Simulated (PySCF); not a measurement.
Gas-phase reaction: InCl + H2O → InH2Cl + O

Method: PySCF energies plus ideal-gas RRHO corrections (1 bar). † marks an energy on the PBE0/def2-TZVP geometry and frequencies; other levels use their own. CCSD(T) freezes the core. Open shells (unrestricted): O (multiplicity 3, electronic degeneracy 9); the rest are closed-shell singlets. Spin-orbit splitting is ignored; it lowers the true energy and changes the entropy of O. B3LYP is the form with VWN-RPA correlation. In: scalar-relativistic def2 core potential, no spin-orbit coupling. InH2Cl: computed as isolated molecules; such fragments, hydroxides, amides, oligomers or adducts are transient or little studied in the gas. CCSD(T) isn't extrapolated to the basis-set limit; its ΔH°(298 K) is 488.6 kJ in def2-SVP and 531.1 kJ in def2-TZVPP. The harmonic model lacks anharmonicity and excited electronic states, which grow with temperature; levels with a mode under 35 cm⁻¹ are left out.

```csv
level,"ΔE electronic, kJ","ΔH°(298 K), kJ","ΔS°(298 K), J/K","ΔG°(1200 K), kJ"
B3LYP/def2-TZVP†,579,553,1,543
CCSD(T)/def2-SVP†,514,489,1,478
CCSD(T)/def2-TZVPP†,557,531,1,520
HF/def2-TZVP†,349,324,1,313
M06-2X/def2-TZVP†,575,549,1,539
PBE/def2-TZVP†,604,579,1,568
PBE0/def2-QZVP†,573,548,1,537
PBE0/def2-SVP†,552,527,1,516
PBE0/def2-TZVP,562,537,1,526
r2SCAN/def2-TZVP†,560,535,1,524
ωB97M-V/def2-TZVP†,559,533,1,523
```
ΔH° is lowest at HF/def2-TZVP† and highest at PBE/def2-TZVP†. No reference value is set beside these.
